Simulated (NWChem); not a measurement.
Isomers of CH5FO2Si, each optimised at PBE0/def2-SVP with NWChem, gas phase unless a solvent is named. Flexible species stand in one conformer each, which need not be the lowest.  Relative energies count from the lowest isomer at each level and are electronic, without zero-point energy, on those geometries.

A: O[SiH](CF)O
B: [SiH](F)(OC)O
C: C[Si](O)(O)F
D: OC[Si@H](O)F

```tsv
quantity	A	B	C	D
relative energy, PBE/def2-TZVP (kcal/mol)	64.8	25.2	0.0	54.0
relative energy, TPSSh/def2-TZVP (kcal/mol)	63.6	21.1	0.0	53.9
SMD solvation free energy in toluene, PBE0/def2-SVP (kcal/mol)	-4.2	-3.1	-4.3	-4.3
```
